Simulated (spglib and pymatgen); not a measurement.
```yaml
crystal:
  lattice:
    - [-2.99575, 2.99575, 4.35923]
    - [2.99575, -2.99575, 4.35923]
    - [2.99575, 2.99575, -4.35923]
  atoms:
    - { symbol: K, position: [0.00000, 0.00000, 0.00000] }
    - { symbol: Sr, position: [0.50000, 0.50000, 0.00000] }
    - { symbol: Bi, position: [0.75000, 0.25000, 0.50000] }
    - { symbol: Bi, position: [0.25000, 0.75000, 0.50000] }
    - { symbol: O, position: [0.45785, 0.07653, 0.00000] }
    - { symbol: O, position: [0.92347, 0.92347, 0.38132] }
    - { symbol: O, position: [0.07653, 0.45785, 0.00000] }
    - { symbol: O, position: [0.54215, 0.54215, 0.61868] }
    - { symbol: O, position: [0.50000, 0.00000, 0.50000] }
    - { symbol: O, position: [0.00000, 0.50000, 0.50000] }
```

**Question.** Give the reciprocal lattice vectors (with 2π) and the volume of the Brillouin zone.

**Answer.** rows in 1/Å:
```
0.0000  1.0487  0.7207
1.0487  0.0000  0.7207
1.0487  1.0487  0.0000
```

Zone volume 1.585 Å⁻³.

**Question.** How many irreducible k-points remain of a Γ-centred 8×8×8 mesh, with time reversal?

**Answer.** 59 of 512.

Coordinates from mp-1223282 of the Materials Project (computed, not measured). Analysis: spglib and pymatgen, 0.01 Å.
